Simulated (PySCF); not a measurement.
Gas-phase reaction: 3 GaNH2 + GaH3.NH3 → 4 N + 2 Ga2H6

Computed with PySCF and rigid-rotor harmonic-oscillator thermochemistry at 1 bar. † marks an energy on the PBE0/def2-TZVP geometry and frequencies. MP2 freezes the core. Open shells (unrestricted): N (multiplicity 4); the rest are closed-shell singlets. Ga: all electrons, no relativistic terms. Adducts (GaH3.NH3) have no counterpoise correction, and HF, PBE, BLYP, B3LYP and PBE0 lack dispersion. GaNH2, GaH3.NH3, Ga2H6: computed as isolated molecules; such fragments, hydroxides, amides, oligomers or adducts are transient or little studied in the gas. MP2 isn't extrapolated to the basis-set limit.

| level | ΔH°(298 K), kJ |
|---|---|
| M06-2X/def2-TZVP† | 1955 |
| MP2/def2-SVP† | (withheld) |
| MP2/def2-TZVPP† | (withheld) |
| PBE/def2-TZVP† | 2094 |
| LDA/def2-TZVP† | 2326 |

Problem. Complete the blanks.

Solution. 
- MP2/def2-SVP†, ΔH°(298 K), kJ: 1750
- MP2/def2-TZVPP†, ΔH°(298 K), kJ: 1889
